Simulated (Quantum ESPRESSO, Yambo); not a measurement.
Planning a run of Quantum ESPRESSO 7.5 on BTe (GaSe-type monolayer). The input:

```
&control
  calculation = 'scf'
  prefix = 'x'
  outdir = 'o'
  pseudo_dir = 'pseudo'
/
&system
  ibrav = 0
  nat = 4
  ntyp = 2
  ecutwfc = 68.0
  nbnd = 25
  force_symmorphic = .true.
/
&electrons
  conv_thr = 1e-10
  electron_maxstep = 80
  mixing_beta = 0.5
/
ATOMIC_SPECIES
  B 10.81 B.upf
  Te 127.6 Te.upf
CELL_PARAMETERS angstrom
  3.5697488949 0.0000000003 0.0000000000
  -1.7848744477 3.0914932280 0.0000000000
  0.0000000000 0.0000000000 16.0000000000
ATOMIC_POSITIONS crystal
  B 0.3333333333 0.6666666667 0.5535056986
  B 0.3333333333 0.6666666667 0.4464943014
  Te 0.6666666667 0.3333333333 0.6195329599
  Te 0.6666666667 0.3333333333 0.3804670401
K_POINTS automatic
  12 12 1 0 0 0
```

```sh
OMP_NUM_THREADS=1 mpirun -n 4 pw.x -nk 4 -in pw.in > pw.out
```

Question: Estimate wall time and host memory on 4 MPI ranks of Arm Neoverse V2, shared host.

It took 20 s; on shared hardware allow 10 s to 40 s. Peak host memory was 0.54 GiB.

[Paths, hosts, dates, memory and timing lines, banners, echoed tables and standing remarks are left out of the program output.]

[Logs are printed without paths, hosts, clocks, repeated set-up lines and the standing remarks that a program may print on its own settings, such as how far it seeks lower states.]

[Runs of the session that timed out or met a known fault of the program may be left out.]

[Hosts, paths, dates, database ids (printed as entryN), source tags and the programs' standing remarks are cut or masked in the printed files.]
